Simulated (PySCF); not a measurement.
Gas-phase reaction: SnHCl3 + SnHCl → 2 SnCl2 + 2 H

Energies from PySCF (xtb for GFN2), thermal terms from the rigid-rotor harmonic-oscillator model, ideal gas at 1 bar. † marks an energy on the PBE0/def2-TZVP geometry and frequencies; other levels use their own. MP2 and CCSD(T) freeze the core. Open shells (unrestricted): H (multiplicity 2); the rest are closed-shell singlets. GFN2 has no spin-polarisation term. B3LYP is the form with VWN-RPA correlation. Sn: scalar-relativistic def2 core potential, no spin-orbit coupling. SnHCl3, SnHCl: computed as isolated molecules; such fragments, hydroxides, amides, oligomers or adducts are transient or little studied in the gas. MP2 isn't extrapolated to the basis-set limit. CCSD(T) isn't extrapolated to the basis-set limit.

| level | ΔH°(298 K), kJ |
|---|---|
| B3LYP/def2-TZVP† | 307 |
| CCSD(T)/def2-SVP† | … |
| GFN2-xTB | … |
| HF/def2-TZVP† | 250 |
| M06-2X/def2-TZVP† | 334 |
| MP2/def2-TZVPP† | … |
| PBE/def2-TZVP† | 291 |
| PBE0/def2-QZVP† | 315 |
| ωB97M-V/def2-TZVP† | … |

Q: What belongs in the gaps?

A: 
- CCSD(T)/def2-SVP†, ΔH°(298 K), kJ: 339
- GFN2-xTB, ΔH°(298 K), kJ: 277
- MP2/def2-TZVPP†, ΔH°(298 K), kJ: 307
- ωB97M-V/def2-TZVP†, ΔH°(298 K), kJ: 338
